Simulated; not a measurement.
Level of theory: r2SCAN-D4/def2-TZVP. No frequencies were computed at this level.

Input for the program:
```yaml
crystal:
  periodic: [false, false, false]
  atoms:
    - { symbol: Si, position_ang: [-2.40489, 0.161246, 0.017311] }
    - { symbol: Ga, position_ang: [-0.023115, -0.841309, 0.301693] }
    - { symbol: Si, position_ang: [2.409074, 0.00351, -0.046192] }
    - { symbol: H, position_ang: [-3.116539, -0.17822, 1.279673] }
    - { symbol: H, position_ang: [-3.044048, -0.713864, -1.004607] }
    - { symbol: H, position_ang: [-2.888215, 1.519754, -0.316841] }
    - { symbol: H, position_ang: [2.965924, 1.305393, -0.477309] }
    - { symbol: H, position_ang: [3.098872, -0.278649, 1.242295] }
    - { symbol: H, position_ang: [3.002939, -0.977858, -0.996021] }
basis:
  gaussian: { orbitals: def2-tzvp }
hamiltonian:
  xc: r2scan
  dispersion: d4
relax:
  max_steps: 150
magnetization:
  spin_polarized: true
  initial_magnetization: 1
```

Output:

```
Functional definition: r2SCAN
1136 factors; their error is unknown
mean field evaluation 1: about -68225.2596 eV, gradient 2.2e1 eV
mean field evaluation 2: about -68222.9983 eV, gradient 3.5e1 eV
mean field evaluation 4: about -68228.1127 eV, gradient 1.5e0 eV
mean field evaluation 8: about -68228.1208 eV, gradient 4.4e-2 eV
mean field evaluation 16: about -68228.0979 eV, gradient 7.6e-5 eV
mean field -68228.09785879 eV, -2507.3363496447 hartree, gradient 7.9e-5 eV, S^2 0.758585; 0 other end points of the search recorded, 0 dependent functions left out
reference -68228.09787863 eV, -2507.3363503738 hartree; 33, 32 occupied and 125, 126 virtual orbitals, 1136 factors
relax step   1: F+E_penalty+E_count = -68228.13810098 eV  Δ(F+E_penalty+E_count) = +0.000e0 eV  max|allowed force component| = 8.593e-1 eV/Å  Δτ_max = 0.0000 Å  (34 SCF iters, accepted)
these checks for a lower state are left out or cut short: starts, cluster_reference, orbital_swaps, neighbouring_geometries, increment
1136 factors; their error is unknown
mean field -68228.30849672 eV, -2507.3440904458 hartree, gradient 3.3e-5 eV, S^2 0.756182; 0 other end points of the search recorded, 0 dependent functions left out
reference -68228.30851625 eV, -2507.3440911635 hartree; 33, 32 occupied and 125, 126 virtual orbitals, 1136 factors
relax step   2: F+E_penalty+E_count = -68228.34889991 eV  Δ(F+E_penalty+E_count) = -2.108e-1 eV  max|allowed force component| = 2.398e-1 eV/Å  Δτ_max = 0.1959 Å  (37 SCF iters, accepted)
these checks for a lower state are left out or cut short: starts, cluster_reference, orbital_swaps, neighbouring_geometries, increment
1136 factors; their error is unknown
mean field evaluation 32: about -68228.3811 eV, gradient 1.1e-5 eV
mean field -68228.38111224 eV, -2507.3467590172 hartree, gradient 1.1e-5 eV, S^2 0.755617; 0 other end points of the search recorded, 0 dependent functions left out
reference -68228.38113136 eV, -2507.3467597198 hartree; 33, 32 occupied and 125, 126 virtual orbitals, 1136 factors
relax step   3: F+E_penalty+E_count = -68228.42294631 eV  Δ(F+E_penalty+E_count) = -7.405e-2 eV  max|allowed force component| = 2.424e-1 eV/Å  Δτ_max = 0.1951 Å  (36 SCF iters, accepted)
these checks for a lower state are left out or cut short: starts, cluster_reference, orbital_swaps, neighbouring_geometries, increment
1136 factors; their error is unknown
mean field -68228.41127482 eV, -2507.3478674716 hartree, gradient 4.5e-5 eV, S^2 0.755621; 0 other end points of the search recorded, 0 dependent functions left out
reference -68228.41129402 eV, -2507.3478681772 hartree; 33, 32 occupied and 125, 126 virtual orbitals, 1136 factors
relax step   4: F+E_penalty+E_count = -68228.45315281 eV  Δ(F+E_penalty+E_count) = -3.021e-2 eV  max|allowed force component| = 1.599e-1 eV/Å  Δτ_max = 0.1739 Å  (35 SCF iters, accepted)
these checks for a lower state are left out or cut short: starts, cluster_reference, orbital_swaps, neighbouring_geometries, increment
1136 factors; their error is unknown
mean field -68228.42489782 eV, -2507.3483681075 hartree, gradient 1.3e-5 eV, S^2 0.755716; 0 other end points of the search recorded, 0 dependent functions left out
reference -68228.42491704 eV, -2507.3483688137 hartree; 33, 32 occupied and 125, 126 virtual orbitals, 1136 factors
relax step   5: F+E_penalty+E_count = -68228.46688168 eV  Δ(F+E_penalty+E_count) = -1.373e-2 eV  max|allowed force component| = 8.697e-2 eV/Å  Δτ_max = 0.1027 Å  (35 SCF iters, accepted)
these checks for a lower state are left out or cut short: starts, cluster_reference, orbital_swaps, neighbouring_geometries, increment
1136 factors; their error is unknown
mean field -68228.42774135 eV, -2507.3484726052 hartree, gradient 2.0e-5 eV, S^2 0.755753; 0 other end points of the search recorded, 0 dependent functions left out
reference -68228.42776048 eV, -2507.3484733084 hartree; 33, 32 occupied and 125, 126 virtual orbitals, 1136 factors
relax step   6: F+E_penalty+E_count = -68228.46990276 eV  Δ(F+E_penalty+E_count) = -3.021e-3 eV  max|allowed force component| = 8.556e-2 eV/Å  Δτ_max = 0.0924 Å  (36 SCF iters, accepted)
these checks for a lower state are left out or cut short: starts, cluster_reference, orbital_swaps, neighbouring_geometries, increment
1136 factors; their error is unknown
mean field -68228.43159345 eV, -2507.3486141672 hartree, gradient 8.2e-6 eV, S^2 0.755702; 0 other end points of the search recorded, 0 dependent functions left out
reference -68228.43161255 eV, -2507.3486148692 hartree; 33, 32 occupied and 125, 126 virtual orbitals, 1136 factors
relax step   7: F+E_penalty+E_count = -68228.47399032 eV  Δ(F+E_penalty+E_count) = -4.088e-3 eV  max|allowed force component| = 5.147e-2 eV/Å  Δτ_max = 0.0815 Å  (35 SCF iters, accepted)
these checks for a lower state are left out or cut short: starts, cluster_reference, orbital_swaps, neighbouring_geometries, increment
1136 factors; their error is unknown
mean field evaluation 64: about -68228.4322 eV, gradient 2.3e-5 eV
mean field -68228.43216869 eV, -2507.3486353070 hartree, gradient 7.9e-5 eV, S^2 0.755688; 0 other end points of the search recorded, 0 dependent functions left out
reference -68228.43218777 eV, -2507.3486360080 hartree; 33, 32 occupied and 125, 126 virtual orbitals, 1136 factors
relax step   8: F+E_penalty+E_count = -68228.47469475 eV  Δ(F+E_penalty+E_count) = -7.044e-4 eV  max|allowed force component| = 2.903e-2 eV/Å  Δτ_max = 0.0309 Å  (32 SCF iters, accepted)
these checks for a lower state are left out or cut short: starts, cluster_reference, orbital_swaps, neighbouring_geometries, increment
1136 factors; their error is unknown
mean field -68228.43223934 eV, -2507.3486379032 hartree, gradient 7.6e-5 eV, S^2 0.755663; 0 other end points of the search recorded, 0 dependent functions left out
reference -68228.43225840 eV, -2507.3486386037 hartree; 33, 32 occupied and 125, 126 virtual orbitals, 1136 factors
relax step   9: F+E_penalty+E_count = -68228.47482483 eV  Δ(F+E_penalty+E_count) = -1.301e-4 eV  max|allowed force component| = 1.869e-2 eV/Å  Δτ_max = 0.0198 Å  (33 SCF iters, accepted)
these checks for a lower state are left out or cut short: starts, cluster_reference, orbital_swaps, neighbouring_geometries, increment
1136 factors; their error is unknown
mean field -68228.43228459 eV, -2507.3486395664 hartree, gradient 9.7e-6 eV, S^2 0.755676; 0 other end points of the search recorded, 0 dependent functions left out
reference -68228.43230365 eV, -2507.3486402667 hartree; 33, 32 occupied and 125, 126 virtual orbitals, 1136 factors
relax step  10: F+E_penalty+E_count = -68228.47488760 eV  Δ(F+E_penalty+E_count) = -6.277e-5 eV  max|allowed force component| = 7.900e-3 eV/Å  Δτ_max = 0.0073 Å  (31 SCF iters, accepted)
1136 factors; their error is unknown
mean field evaluation 96: about -68227.2027 eV, gradient 3.9e0 eV
mean field -68228.43228459 eV, -2507.3486395664 hartree, gradient 9.8e-6 eV, S^2 0.755676; 2 other end points of the search recorded, 0 dependent functions left out
reference -68228.43230365 eV, -2507.3486402667 hartree; 33, 32 occupied and 125, 126 virtual orbitals, 1136 factors
Total energy: -68228.47490666 eV, -2507.3502058983 hartree
Atom 0 at    -2.189988     0.065961     0.040978 Å, force    -0.006412    -0.004328     0.002142 eV/Å
Atom 1 at    -0.026972    -0.977033     0.415528 Å, force     0.003158     0.000585     0.001989 eV/Å
Atom 2 at     2.189055    -0.075236    -0.015202 Å, force     0.004348    -0.002269     0.005646 eV/Å
Atom 3 at    -3.041148    -0.100928     1.251066 Å, force    -0.002786    -0.001157    -0.000722 eV/Å
Atom 4 at    -2.851376    -0.663511    -1.077952 Å, force    -0.001268    -0.001852    -0.001316 eV/Å
Atom 5 at    -2.171065     1.515136    -0.307866 Å, force     0.001529     0.007900    -0.000940 eV/Å
Atom 6 at     2.248560     1.343872    -0.468340 Å, force    -0.000904     0.004807    -0.001465 eV/Å
Atom 7 at     3.007650    -0.192491     1.223721 Å, force     0.000109    -0.000961    -0.003491 eV/Å
Atom 8 at     2.835286    -0.915767    -1.061930 Å, force     0.002227    -0.002727    -0.001843 eV/Å
Dipole moment:    -0.001566    -0.029474     0.024973 e Å
```

Cost: very roughly 2.6 core-minutes.
